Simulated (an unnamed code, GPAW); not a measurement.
# 2H-TaOSe bilayer, like faces together: work function by functional and basis, part 2 of 3

Aim: the work function of both faces of 2H-TaOSe bilayer, like faces together, and its spread over functionals and bases.

GPAW 26.7.0 and the unnamed code; unnamed-code plane waves; layer without images along its normal, relaxation of atoms and in-plane cell, with D3(BJ) dispersion (the session's first sound run).

So far. Step 2 (Relaxation): The relaxation lowered the energy of the cell by 1.23 eV.

### Step 3. The slab's potential

The work function is the vacuum plateau of the electrostatic potential less the Fermi level; a dipole layer lets the two faces have plateaus of their own.

This step: GPAW, PAW setups; slab in vacuum (GPAW 26.7.0).

The cell differs from the one that the last finished run ended in (c 42.329 → 22.053 Å).

run.py reads:

```python
import json
import numpy as np
from ase import Atoms
from gpaw import GPAW, PW

slab = Atoms(
    ['Se', 'Ta', 'O', 'Se', 'Ta', 'O'],
    positions=[
        [0.00000, 1.84514, 7.00000],
        [0.00000, 0.00000, 8.81002],
        [0.00000, 1.84514, 9.83714],
        [1.59794, 0.92257, 15.05304],
        [0.00000, 1.84514, 13.23836],
        [1.59794, 0.92257, 12.22386]],
    cell=[[3.19588, -0.0, -0.0], [-1.59794, 2.76772, -0.0], [-0.0, -0.0, 22.053]],
    pbc=[True, True, False],
    magmoms=[0.0, 1.0, 0.0, 0.0, 1.0, 0.0])

slab.calc = GPAW(mode=PW(500), xc='PBE', kpts={'size': (12, 12, 1), 'gamma': True},
                 occupations={'name': 'fermi-dirac', 'width': 0.05}, nbands='160%',
                 convergence={'density': 1e-05}, maxiter=200,
                 poissonsolver={'dipolelayer': 'xy'},
                 symmetry={'tolerance': 1e-3}, txt='slab.txt')
result = {}
energy = slab.get_potential_energy()
fermi = slab.calc.get_fermi_level()
v = slab.calc.get_electrostatic_potential().mean((0, 1)) - fermi
n = slab.calc.get_pseudo_density().mean((0, 1))
L = slab.cell[2, 2]
z = np.arange(len(v)) * L / len(v)
low, high = slab.positions[:, 2].min(), slab.positions[:, 2].max()
below, above = np.interp([low - 4.8, high + 4.8], z, v)
slopes = [np.interp(x, z, np.gradient(v, z)) for x in (low - 4.8, high + 4.8)]
eps = np.array([[slab.calc.get_eigenvalues(k, s) for k in range(len(slab.calc.get_ibz_k_points()))]
                for s in range(slab.calc.get_number_of_spins())]) - fermi
top, bottom = eps[eps < 0].max(), eps[eps > 0].min()
dipole = slab.get_dipole_moment()[2]
print(f'energy {energy:.4f} eV, Fermi level {fermi:.4f} eV, dipole {dipole:.5f} e A')
print(f'potential 4.8 A off the faces, from the Fermi level: lower {below:.4f} eV, upper {above:.4f} eV')
print(f'slope of the potential there: lower {slopes[0]:.5f}, upper {slopes[1]:.5f} eV/A')
print(f'nearest levels on the mesh: {top:.4f} and {bottom:.4f} eV')
print('magnetic moment', round(slab.get_magnetic_moment(), 3))
result.update(energy=energy, fermi=fermi, dipole=dipole, below=below, above=above, slopes=slopes, edges=[top, bottom],
              z=z.tolist(), v=v.tolist(), n=n.tolist(), positions=slab.positions.tolist(),
              forces=slab.get_forces(apply_constraint=False).tolist(), moments=slab.get_magnetic_moments().tolist())
json.dump(result, open('result.json', 'w'))
```

On the command line:

```bash
$ OMP_NUM_THREADS=1 OPENBLAS_NUM_THREADS=1 python run.py
```

Output:

```text
energy -45.0159 eV, Fermi level 1.7435 eV, dipole 0.00094 e A
potential 4.8 A off the faces, from the Fermi level: lower 5.0107 eV, upper 4.9953 eV
slope of the potential there: lower -0.00069, upper 0.00091 eV/A
nearest levels on the mesh: -0.0031 and 0.0177 eV
magnetic moment 1.267
```

This step gave:

```yaml
dipole_along_the_normal: 9.39e-4 e·Å
levels_nearest_the_fermi_level_on_the_mesh: -0.003088, 0.01773 eV from the Fermi level
upper_work_function: 4.995 eV
lower_work_function: 5.011 eV
site_moments: 0.008474, 0.3392, 0.04591, 0.007858, 0.3511, 0.04985 μB
sum_of_the_site_moments: 0.8024 μB
```

The electrostatic potential energy of an electron (without an applied field's), less the Fermi level, planar mean by z:

```tsv
z (Å)	electrostatic potential energy of an electron (without an applied field's), less the Fermi level, planar mean (eV)
0	5.00
1	5.01
2	5.01
3	5.01
4	5.00
5	4.88
6	2.15
7	-22.0
8	-5.85
9	-21.4
10	-7.88
11	4.67
12	-6.07
13	-20.4
14	-6.61
15	-21.7
16	1.65
17	4.84
18	4.99
19	4.99
20	5.00
21	5.00
```

The pseudo valence density, planar mean oscillates, so the rows of the table below give means over windows of 1 Å about each position, cut where the curve ends. Its maxima inside the range that stand out by 2 % of the span (Å: e/Å³): 6.6: 0.409, 7.5: 0.478, 8.8: 1.34, 9.7: 0.900, 12.3: 0.907, 13.2: 1.34, 14.5: 0.477, 15.4: 0.409. Its minima: 7.0: 0.221, 7.9: 0.407, 9.4: 0.804, 11.0: 0.0494, 12.7: 0.820, 14.2: 0.404, 15.1: 0.220.

Table of pseudo valence density, planar mean by z; means over each step:

```tsv
z (Å)	pseudo valence density, planar mean (e/Å³)
3	2.2e-5
4	4.9e-4
5	0.0103
6	0.168
7	0.357
8	0.525
9	1.06
10	0.653
11	0.0917
12	0.615
13	1.06
14	0.549
15	0.361
16	0.186
17	0.0124
18	5.7e-4
19	2.7e-5
```

Site moment by atom:

```tsv
atom	site moment (μB)
Se1	0.008
Ta2	0.339
O3	0.046
Se4	0.008
Ta5	0.351
O6	0.050
```

Force by atom:

```tsv
atom	x (eV/Å)	y (eV/Å)	z (eV/Å)	size
Se1	0.000	0.000	-0.149	0.149
Ta2	0.000	0.000	-0.093	0.093
O3	0.000	0.000	0.068	0.068
Se4	0.000	0.000	0.148	0.148
Ta5	0.000	0.000	0.095	0.095
O6	0.000	0.000	-0.072	0.072
```

The potential is flat to 9.1e-4 eV/Å where it is read, so the vacuum is wide enough. The geometry is the other program's minimum (found with a dispersion term); here the largest force on a free atom is 0.15 eV/Å.

### Step 4. Self-consistent run: xc = "LDA"

The same geometry under LDA, to see how far the functional moves the levels against the vacuum.

Edit run.py of step 3 so:

```diff
@@ -18,3 +18,3 @@
 
-slab.calc = GPAW(mode=PW(500), xc='PBE', kpts={'size': (12, 12, 1), 'gamma': True},
+slab.calc = GPAW(mode=PW(500), xc='LDA', kpts={'size': (12, 12, 1), 'gamma': True},
                  occupations={'name': 'fermi-dirac', 'width': 0.05}, nbands='160%',
```

Output:

```text
energy -50.2054 eV, Fermi level 1.3121 eV, dipole 0.00068 e A
potential 4.8 A off the faces, from the Fermi level: lower 5.3971 eV, upper 5.3870 eV
slope of the potential there: lower -0.00068, upper 0.00090 eV/A
nearest levels on the mesh: -0.0225 and 0.0018 eV
magnetic moment 0.929
```

This step gave:

```
dipole along the normal                    : 6.84e-4 e·Å
levels nearest the Fermi level on the mesh : -0.02254, 0.001754 eV from the Fermi level
upper work function                        : 5.387 eV
lower work function                        : 5.397 eV
site moments                               : 0.01222, 0.2408, 0.03406, 0.01232, 0.2542, 0.03723 μB
sum of the site moments                    : 0.5908 μB
```

The electrostatic potential energy of an electron (without an applied field's), less the Fermi level, planar mean by z:

```tsv
z (Å)	electrostatic potential energy of an electron (without an applied field's), less the Fermi level, planar mean (eV)
0	5.39
1	5.40
2	5.40
3	5.40
4	5.39
5	5.27
6	2.53
7	-21.6
8	-5.38
9	-20.8
10	-7.39
11	5.27
12	-5.58
13	-19.9
14	-6.12
15	-21.3
16	2.03
17	5.23
18	5.38
19	5.39
20	5.39
21	5.39
```

The pseudo valence density, planar mean oscillates, so the rows of the table below give means over windows of 1 Å about each position, cut where the curve ends. Its maxima inside the range that stand out by 2 % of the span (Å: e/Å³): 6.6: 0.410, 7.5: 0.478, 8.8: 1.34, 9.7: 0.900, 12.3: 0.906, 13.2: 1.34, 14.5: 0.477, 15.4: 0.410. Its minima: 7.0: 0.220, 7.9: 0.406, 9.4: 0.805, 11.0: 0.0513, 12.7: 0.820, 14.2: 0.403, 15.1: 0.219.

Pseudo valence density, planar mean against z; means over each step:

```tsv
z (Å)	pseudo valence density, planar mean (e/Å³)
3	2.1e-5
4	4.8e-4
5	0.0104
6	0.168
7	0.357
8	0.524
9	1.06
10	0.651
11	0.0933
12	0.614
13	1.06
14	0.549
15	0.361
16	0.186
17	0.0125
18	5.6e-4
19	2.5e-5
```

Site moment by atom:

```tsv
atom	site moment (μB)
Se1	0.012
Ta2	0.241
O3	0.034
Se4	0.012
Ta5	0.254
O6	0.037
```

Force by atom:

```tsv
atom	x (eV/Å)	y (eV/Å)	z (eV/Å)	size
Se1	0.000	0.000	0.601	0.601
Ta2	0.000	0.000	0.203	0.203
O3	0.000	0.000	-0.748	0.748
Se4	0.000	0.000	-0.596	0.596
Ta5	0.000	0.000	-0.235	0.235
O6	0.000	0.000	0.775	0.775
```

The upper face's work function is 5.387 eV, against 4.995 eV in the first plane-wave PBE run at this geometry.

### Step 5. Self-consistent run: xc = "RPBE"

The same geometry under RPBE, to see how far the functional moves the levels against the vacuum.

Edit run.py of step 4 so:

```diff
@@ -18,3 +18,3 @@
 
-slab.calc = GPAW(mode=PW(500), xc='LDA', kpts={'size': (12, 12, 1), 'gamma': True},
+slab.calc = GPAW(mode=PW(500), xc='RPBE', kpts={'size': (12, 12, 1), 'gamma': True},
                  occupations={'name': 'fermi-dirac', 'width': 0.05}, nbands='160%',
```

Output:

```text
energy -42.5670 eV, Fermi level 1.8985 eV, dipole 0.00100 e A
potential 4.8 A off the faces, from the Fermi level: lower 4.8652 eV, upper 4.8486 eV
slope of the potential there: lower -0.00069, upper 0.00091 eV/A
nearest levels on the mesh: -0.0388 and 0.0076 eV
magnetic moment 1.335
```

Numbers from this step:

| Item | Value |
| --- | --- |
| dipole along the normal | 9.97e-4 e·Å |
| levels nearest the Fermi level on the mesh | -0.03877, 0.007596 eV from the Fermi level |
| upper work function | 4.849 eV |
| lower work function | 4.865 eV |
| site moments | 0.005436, 0.3646, 0.04647, 0.004623, 0.3763, 0.05062 μB |
| sum of the site moments | 0.8480 μB |

The upper face's work function is 4.849 eV, against 4.995 eV in the first plane-wave PBE run at this geometry.

### Step 6. Self-consistent run

The same geometry under vdW-DF2, to see how far the functional moves the levels against the vacuum (the van der Waals functionals take revPBE setups).

Edit run.py of step 5 so:

```diff
@@ -18,3 +18,3 @@
 
-slab.calc = GPAW(mode=PW(500), xc='RPBE', kpts={'size': (12, 12, 1), 'gamma': True},
+slab.calc = GPAW(mode=PW(500), xc='vdW-DF2', kpts={'size': (12, 12, 1), 'gamma': True},
                  occupations={'name': 'fermi-dirac', 'width': 0.05}, nbands='160%',
```

Output:

```text
gpaw.KohnShamConvergenceError
```

No converged result was reached; the numbers in the log don't describe the system.

### Step 7. Real-space grid: mode = "fd"

A real-space grid is a second complete basis, so it checks the plane-wave result.

Edit run.py of step 6 so:

```diff
@@ -3,3 +3,3 @@
 from ase import Atoms
-from gpaw import GPAW, PW
+from gpaw import GPAW
 
@@ -18,3 +18,3 @@
 
-slab.calc = GPAW(mode=PW(500), xc='vdW-DF2', kpts={'size': (12, 12, 1), 'gamma': True},
+slab.calc = GPAW(mode='fd', h=0.18, xc='PBE', kpts={'size': (12, 12, 1), 'gamma': True},
                  occupations={'name': 'fermi-dirac', 'width': 0.05}, nbands='160%',
```

Output:

```text
energy -46.1132 eV, Fermi level -5.0011 eV, dipole 0.00079 e A
potential 4.8 A off the faces, from the Fermi level: lower 5.0093 eV, upper 4.9928 eV
slope of the potential there: lower -0.00008, upper 0.00008 eV/A
nearest levels on the mesh: -0.0029 and 0.0180 eV
magnetic moment 1.269
```

This step gave:

| Item | Value |
| --- | --- |
| dipole along the normal | 7.90e-4 e·Å |
| levels nearest the Fermi level on the mesh | -0.002856, 0.01802 eV from the Fermi level |
| upper work function | 4.993 eV |
| lower work function | 5.009 eV |
| site moments | 0.008415, 0.3395, 0.04616, 0.007770, 0.3517, 0.05016 μB |
| sum of the site moments | 0.8037 μB |

The electrostatic potential energy of an electron (without an applied field's), less the Fermi level, planar mean by z:

z (Å), electrostatic potential energy of an electron (without an applied field's), less the Fermi level, planar mean (eV) and a bar from the least value:
```
        0        5.0 ##############################
        1        5.0 ##############################
        2        5.0 ##############################
        3        5.0 ##############################
        4        5.0 ##############################
        5        4.9 ##############################
        6        2.2 ###########################
        7      -21.9 
        8       -5.8 ##################
        9      -21.3 #
       10       -7.8 ################
       11        4.7 ##############################
       12       -6.0 ##################
       13      -20.4 ##
       14       -6.6 #################
       15      -21.7 
       16        1.7 ##########################
       17        4.8 ##############################
       18        5.0 ##############################
       19        5.0 ##############################
       20        5.0 ##############################
       21        5.0 ##############################
```

The upper face's work function is 4.993 eV, against 4.995 eV in the first plane-wave PBE run at this geometry.

### Step 8. Atomic orbitals: mode = "lcao"

Atom-centred orbitals end a few angstrom from the surface, which tests how much the density's tail matters.

Edit run.py of step 7 so:

```diff
@@ -18,4 +18,4 @@
 
-slab.calc = GPAW(mode='fd', h=0.18, xc='PBE', kpts={'size': (12, 12, 1), 'gamma': True},
-                 occupations={'name': 'fermi-dirac', 'width': 0.05}, nbands='160%',
+slab.calc = GPAW(mode='lcao', basis='dzp', h=0.18, xc='PBE', kpts={'size': (12, 12, 1), 'gamma': True},
+                 occupations={'name': 'fermi-dirac', 'width': 0.05}, nbands='120%',
                  convergence={'density': 1e-05}, maxiter=200,
```

Output:

```text
energy -43.4293 eV, Fermi level -5.0507 eV, dipole 0.00096 e A
potential 4.8 A off the faces, from the Fermi level: lower 5.0608 eV, upper 5.0407 eV
slope of the potential there: lower -0.00000, upper -0.00000 eV/A
nearest levels on the mesh: -0.0142 and 0.0077 eV
magnetic moment 1.175
```

This step gave:

```
dipole along the normal                    : 9.64e-4 e·Å
levels nearest the Fermi level on the mesh : -0.01418, 0.007749 eV from the Fermi level
upper work function                        : 5.041 eV
lower work function                        : 5.061 eV
site moments                               : 0.008714, 0.3137, 0.04525, 0.008094, 0.3243, 0.04907 μB
sum of the site moments                    : 0.7492 μB
```

Table of electrostatic potential energy of an electron (without an applied field's), less the Fermi level, planar mean by z:

```tsv
z (Å)	electrostatic potential energy of an electron (without an applied field's), less the Fermi level, planar mean (eV)
0	5.05
1	5.06
2	5.06
3	5.06
4	5.06
5	4.97
6	2.24
7	-22.0
8	-6.01
9	-21.4
10	-7.76
11	4.94
12	-5.94
13	-20.5
14	-6.78
15	-21.8
16	1.74
17	4.93
18	5.04
19	5.04
20	5.04
21	5.04
```

The upper face's work function is 5.041 eV, against 4.995 eV in the first plane-wave PBE run at this geometry.

### Step 9. Result by level

The runs compared:

```tsv
no.	run	upper work function (eV)	lower work function (eV)
1	pw	4.995	5.011
2	LDA	5.387	5.397
3	RPBE	4.849	4.865
4	fd	4.993	5.009
5	lcao	5.041	5.061
```

(Part 2 of 3 ends here.)

[Logs are printed without paths, hosts, clocks, repeated set-up lines and the standing remarks that a program may print on its own settings, such as how far it seeks lower states.]

[Hosts, paths, dates, database ids (printed as entryN), source tags and the programs' standing remarks are cut or masked in the printed files.]
